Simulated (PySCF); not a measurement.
Gas-phase reaction: H2BNH2 + 3 HF + 4 NH2 → BF3 + 5 NH3

Energies from PySCF (xtb for GFN2), thermal terms from the rigid-rotor harmonic-oscillator model, ideal gas at 1 bar. † marks an energy on the PBE0/def2-TZVP geometry and frequencies; other levels use their own. MP2 freezes the core. 6-31G* has spherical d functions here. Open shells (unrestricted): NH2 (multiplicity 2); the rest are closed-shell singlets. GFN2 has no spin-polarisation term. B3LYP is the form with VWN-RPA correlation. H2BNH2: computed as isolated molecules; such fragments, hydroxides, amides, oligomers or adducts are transient or little studied in the gas. MP2 isn't extrapolated to the basis-set limit.

| level | ΔH°(298 K), kJ |
|---|---|
| B3LYP/6-31G* | -1255 |
| GFN2-xTB | -1469 |
| M06-2X/def2-TZVP† | ___ |
| MP2/def2-SVP† | -1247 |
| MP2/def2-TZVPP† | ___ |
| PBE/def2-SVP | -1276 |
| PBE0/def2-QZVP† | ___ |
| r2SCAN/def2-TZVP† | ___ |
| LDA/def2-TZVP† | -1414 |

### Question
Some entries are withheld; supply them.

### Answer

- M06-2X/def2-TZVP†, ΔH°(298 K), kJ: -1233
- MP2/def2-TZVPP†, ΔH°(298 K), kJ: -1248
- PBE0/def2-QZVP†, ΔH°(298 K), kJ: -1177
- r2SCAN/def2-TZVP†, ΔH°(298 K), kJ: -1170
